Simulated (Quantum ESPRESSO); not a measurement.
# Quadrupole interaction in K2NaScBr6

```
K2NaScBr6
1.0
    0.00000     5.54430     5.54430
    5.54430     0.00000     5.54430
    5.54430     5.54430     0.00000
K Na Sc Br
2 1 1 6
Direct
  0.75000   0.75000   0.75000
  0.25000   0.25000   0.25000
  0.50000   0.50000   0.50000
  0.00000   0.00000   0.00000
  0.76086   0.23914   0.23914
  0.23914   0.76086   0.76086
  0.23914   0.76086   0.23914
  0.76086   0.23914   0.76086
  0.23914   0.23914   0.76086
  0.76086   0.76086   0.23914
```
The geometry is a computed Materials Project entry, not a measured one. It is K2NaScBr6 in Fm-3m; whether this form has been observed was not checked. Stability against distortions was not tested. The run has no spin polarisation.

Computed: field gradients by PBE PAW (JTH datasets; density from pw.x of a modified build of Quantum ESPRESSO, gradients reconstructed from it by a script), 30 Ha, k-mesh 4×4×4 through Γ.

```json
[
 {"site": "K (atoms 1, 2)", "site symmetry": "-43m", "Vzz (10²¹ V/m²)": "0", "η_Q": "–", "∣C_Q∣ (MHz)": "0 (³⁹K)"},
 {"site": "Na (atom 3)", "site symmetry": "m-3m", "Vzz (10²¹ V/m²)": "0", "η_Q": "–", "∣C_Q∣ (MHz)": "0 (²³Na)"},
 {"site": "Sc (atom 4)", "site symmetry": "m-3m", "Vzz (10²¹ V/m²)": "0", "η_Q": "–", "∣C_Q∣ (MHz)": "0 (⁴⁵Sc)"},
 {"site": "Br (atoms 5, 6, 7, 8, 9, 10)", "site symmetry": "4mm", "Vzz (10²¹ V/m²)": "12.42", "η_Q": "0.00", "∣C_Q∣ (MHz)": "94.0 (⁷⁹Br)"}
]
```

Quadrupole moments taken as inputs (sizes, barn, from the tables of PySCF and pymatgen): ³⁹K 0.0585, ²³Na 0.104, ⁴⁵Sc 0.22, ⁷⁹Br 0.313.

Convention: |Vzz| is the largest principal value, η_Q = (Vxx − Vyy)/Vzz, |C_Q| = |eQVzz/h|. Cores are frozen. Against all-electron runs on small test molecules, this scheme's |Vzz| missed by −5 % on Br. The structure is static (0 K, no zero-point motion).
